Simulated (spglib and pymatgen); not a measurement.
```cif
data_F24Ni8Rb4
_chemical_formula_sum 'Rb4 Ni8 F24'
_space_group_name_H-M_alt 'Imma'
_space_group_IT_number 74
_space_group_name_Hall '-I 2b 2'
_cell_length_a 7.11907
_cell_length_b 7.43602
_cell_length_c 9.96630
_cell_angle_alpha 90.000
_cell_angle_beta 90.000
_cell_angle_gamma 90.000
loop_
_space_group_symop_operation_xyz
  'x, y, z'
  '-x, -y, -z'
  '-x, -y+1/2, z'
  'x, y+1/2, -z'
  'x, -y, -z'
  '-x, y, z'
  '-x, y+1/2, -z'
  'x, -y+1/2, z'
  'x+1/2, y+1/2, z+1/2'
  '-x+1/2, -y+1/2, -z+1/2'
  '-x+1/2, -y, z+1/2'
  'x+1/2, y, -z+1/2'
  'x+1/2, -y+1/2, -z+1/2'
  '-x+1/2, y+1/2, z+1/2'
  '-x+1/2, y, -z+1/2'
  'x+1/2, -y, z+1/2'
loop_
_atom_site_label
_atom_site_type_symbol
_atom_site_symmetry_multiplicity
_atom_site_Wyckoff_symbol
_atom_site_fract_x
_atom_site_fract_y
_atom_site_fract_z
_atom_site_occupancy
Rb1 Rb 4 e 0.00000 0.25000 0.63414 1
Ni1 Ni 4 c 0.25000 0.25000 0.25000 1
Ni2 Ni 4 a 0.00000 0.00000 0.00000 1
F1 F 16 j 0.18691 0.04725 0.12457 1
F2 F 4 e 0.00000 0.25000 0.33328 1
F3 F 4 e 0.00000 0.75000 0.07141 1
```

Task: How many optical modes are there at Γ, of which symmetry, and which show in IR and Raman spectra?

Result: Point group mmm, 18 atoms in the primitive cell, 54 modes. Γ = 6Ag + 3B1g + 6B2g + 6B3g + 5Au + 10B1u + 9B2u + 9B3u. Acoustic: B1u + B2u + B3u. IR active: 9B1u + 8B2u + 8B3u. Raman active: 6Ag + 3B1g + 6B2g + 6B3g. Silent: 5Au. (Labels as in phonopy's character tables, standard setting.)

Structure: Materials Project mp-1179708, relaxed with DFT. By spglib and pymatgen, symprec 0.01 Å.
